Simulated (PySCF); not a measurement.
Gas-phase reaction: 4 HF + 3 C2H2 (acetylene) = 2 CF2 + C4H10 (n-butane)

Energies from PySCF, thermal terms from the rigid-rotor harmonic-oscillator model, ideal gas at 1 bar. 'Table' is the NASA 1993 thermochemical table (part measured, part estimated). After a fit of one offset per element over all species, the range-separated, M06-2X, PBE0/def2-QZVP and CCSD(T)/def2-TZVPP enthalpies, where run, lie to one side of the table for CF2 (-21 kJ/mol): a fault of the table's entry, another state or a shared error of the levels is possible; this was not checked at source. † marks an energy on the PBE0/def2-TZVP geometry and frequencies; other levels use their own. 6-31G* has spherical d functions here. All species are closed-shell singlets. The table's entry may be an old estimate for CF2 (not checked at source).

HF/6-31G* gives ΔH°(298 K) = -363.0 kJ.

Q: What does ωB97M-V/def2-TZVP† give, and where does the table lie?

A: ωB97M-V/def2-TZVP†: -220.5 kJ. Table: -84.2 kJ.
